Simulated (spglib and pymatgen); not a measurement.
The cell below is in an arbitrary setting: basis, origin, orientation and order of atoms are not standard.

```cif
data_Ir14La4
_chemical_formula_sum 'Ir14 La4'
_space_group_name_H-M_alt 'P 1'
_space_group_IT_number 1
_cell_length_a 26.53823
_cell_length_b 13.54396
_cell_length_c 26.53823
_cell_angle_alpha 168.437
_cell_angle_beta 168.257
_cell_angle_gamma 20.166
loop_
_space_group_symop_operation_xyz
  'x, y, z'
loop_
_atom_site_label
_atom_site_type_symbol
_atom_site_fract_x
_atom_site_fract_y
_atom_site_fract_z
_atom_site_occupancy
Ir1 Ir 0.35653 0.32319 0.59261 1
Ir2 Ir 0.24177 0.71248 0.59261 1
Ir3 Ir 0.02244 0.98910 0.59261 1
Ir4 Ir 0.91245 0.87911 0.59261 1
Ir5 Ir 0.52316 0.48982 0.08856 1
Ir6 Ir 0.13449 0.60115 0.09261 1
Ir7 Ir 0.74582 0.71248 0.09666 1
Ir8 Ir 0.13449 0.60115 0.59261 1
Ir9 Ir 0.63449 0.60115 0.09261 1
Ir10 Ir 0.02721 0.49792 0.09666 1
Ir11 Ir 0.24177 0.70438 0.08856 1
Ir12 Ir 0.13449 0.10115 0.59261 1
Ir13 Ir 0.24654 0.21319 0.59261 1
Ir14 Ir 0.02721 0.48982 0.59261 1
La1 La 0.58382 0.55048 0.59261 1
La2 La 0.68516 0.65182 0.59261 1
La3 La 0.78197 0.74863 0.59261 1
La4 La 0.48701 0.45367 0.59261 1
```

Q: What is the symmetry of this crystal? Give space group, standard cell and sites.

A: Trigonal, point group -3m, Pearson symbol hR18; the primitive cell holds 18 atoms. Sites, in one of the equivalent choices of origin:

Space group R-3m, hexagonal axes (No. 166); a = 5.4294 Å, b = 5.4294 Å, c = 39.5287 Å, α = 90.00°, β = 90.00°, γ = 120.00°

```
atom  site  symmetry       x       y       z
----  ----  --------  ------  ------  ------
La      6c        3m  0.0000  0.0000  0.0507
La      6c        3m  0.0000  0.0000  0.1475
Ir      3b       -3m  0.0000  0.0000  0.5000
Ir      6c        3m  0.0000  0.0000  0.2780
Ir      6c        3m  0.0000  0.0000  0.3880
Ir      9e      .2/m  0.0000  0.5000  0.0000
Ir     18h        .m  0.0027  0.5014  0.1086
```

Structure: Materials Project mp-1190236, relaxed with DFT. (spglib and pymatgen; tolerance 0.01 Å.)
